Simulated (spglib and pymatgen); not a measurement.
Simulated powder pattern, Cu Kα, λ = 1.54184 Å (kinematic, ideal powder, no thermal factors, no anomalous dispersion; the 14 strongest lines at most, above 1 %, up to 2θ = 90°):

```json
[
 {"2θ (°)": "16.46", "I/Imax (%)": "13"},
 {"2θ (°)": "19.03", "I/Imax (%)": "3.1"},
 {"2θ (°)": "27.04", "I/Imax (%)": "100"},
 {"2θ (°)": "31.82", "I/Imax (%)": "3.7"},
 {"2θ (°)": "33.27", "I/Imax (%)": "13"},
 {"2θ (°)": "38.61", "I/Imax (%)": "36"},
 {"2θ (°)": "47.77", "I/Imax (%)": "39"},
 {"2θ (°)": "55.75", "I/Imax (%)": "22"},
 {"2θ (°)": "63.03", "I/Imax (%)": "19"},
 {"2θ (°)": "66.49", "I/Imax (%)": "4.0"},
 {"2θ (°)": "69.86", "I/Imax (%)": "6.9"},
 {"2θ (°)": "76.41", "I/Imax (%)": "21"},
 {"2θ (°)": "82.78", "I/Imax (%)": "3.2"},
 {"2θ (°)": "89.06", "I/Imax (%)": "11"}
]
```

Question: Pick the candidate that matches the pattern.
A. Cs2KPdF6, Fm-3m (No. 225), a = b = c = 9.3277 Å, α = β = γ = 90.00°
B. Cs2KPdF6, I4/mmm (No. 139), a = b = 6.4964 Å, c = 9.6171 Å, α = β = γ = 90.00°
C. Cs2RbPdF6, Fm-3m (No. 225), a = b = c = 9.4887 Å, α = β = γ = 90.00°
D. K2NaPdF6, Fm-3m (No. 225), a = b = c = 8.6059 Å, α = β = γ = 90.00°

Answer: A, Cs2KPdF6, Fm-3m (No. 225), a = b = c = 9.3277 Å, α = β = γ = 90.00°

Other candidates: Cs2KPdF6, DFT-relaxed, Materials Project mp-1205635; K2NaPdF6, DFT-relaxed, Materials Project mp-1111627; Cs2RbPdF6, DFT-relaxed, Materials Project mp-1205550.

Coordinates from mp-1113037 of the Materials Project (computed, not measured). (spglib and pymatgen; tolerance 0.01 Å.)
